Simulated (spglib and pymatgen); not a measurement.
ErAg(PSe3)2 in P-31c

Space group P-31c (No. 163); a = 6.654 Å, b = 6.654 Å, c = 15.232 Å, α = 90.00°, β = 90.00°, γ = 120.00°

| atom | site | symmetry | x | y | z |
|---|---|---|---|---|---|
| Er | 2a | 3.2 | 0.0000 | 0.0000 | 0.2500 |
| Ag | 2d | 3.2 | 0.6667 | 0.3333 | 0.2500 |
| P | 4f | 3.. | 0.3333 | 0.6667 | 0.1753 |
| Se | 12i | 1 | 0.0221 | 0.3438 | 0.1316 |

Question: Generate every atomic position in the conventional cell.

Answer: 20 atoms, in fractional coordinates:

```tsv
atom	x	y	z
Er	0.0000	0.0000	0.2500
Er	0.0000	0.0000	0.7500
Ag	0.3333	0.6667	0.7500
Ag	0.6667	0.3333	0.2500
P	0.3333	0.6667	0.1753
P	0.3333	0.6667	0.3247
P	0.6667	0.3333	0.6753
P	0.6667	0.3333	0.8247
Se	0.0221	0.3438	0.1316
Se	0.0221	0.6783	0.3684
Se	0.3217	0.3438	0.3684
Se	0.3217	0.9779	0.1316
Se	0.3438	0.0221	0.6316
Se	0.3438	0.3217	0.8684
Se	0.6562	0.6783	0.1316
Se	0.6562	0.9779	0.3684
Se	0.6783	0.0221	0.8684
Se	0.6783	0.6562	0.6316
Se	0.9779	0.3217	0.6316
Se	0.9779	0.6562	0.8684
```

Coordinates from mp-13384 of the Materials Project (computed, not measured). (spglib and pymatgen; tolerance 0.01 Å.)
